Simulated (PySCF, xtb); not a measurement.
SnH2FCl, SMILES [F][SnH2][Cl].

Harmonic wavenumbers (cm⁻¹) from GFN2-xTB in xtb 6.7.1 at its own minimum, in rising order: 121, 329, 335, 388, 407, 498, 597, 1443, 1631.

Task: What does r2SCAN-D4/def2-TZVP run with PySCF 2.14.0 give at its own minimum? (Estimate from the structure and the level; the computed values follow.)

Result: 146, 381, 439, 497, 616, 647, 659, 1966, 1989. Paired by order, the mean absolute difference is 177 cm⁻¹ and the zero-point energies are 8.2 and 10.5 kcal/mol.
